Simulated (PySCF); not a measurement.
Gas-phase reaction: 3 SiHCl + SiH4 → H3SiSiCl3 + 2 SiH2

Computed with PySCF and rigid-rotor harmonic-oscillator thermochemistry at 1 bar. † marks an energy on the PBE0/def2-TZVP geometry and frequencies; other levels use their own. All species are closed-shell singlets. SiHCl, H3SiSiCl3: computed as isolated molecules; such fragments, hydroxides, amides, oligomers or adducts are transient or little studied in the gas.

PBE/def2-SVP gives ΔH°(298 K) = -106 kJ.

What do HF/def2-TZVP†, PBE0/def2-SVP†, M06-2X/def2-TZVP† give?

HF/def2-TZVP†: -101 kJ; PBE0/def2-SVP†: -125 kJ; M06-2X/def2-TZVP†: -107 kJ. For scale, ΔH°(298 K) is -106 kJ at this level, -108 kJ at ωB97M-V/def2-TZVP†, and runs from -135 to -21 kJ over the 19 levels computed († marks an energy on the PBE0/def2-TZVP geometry).
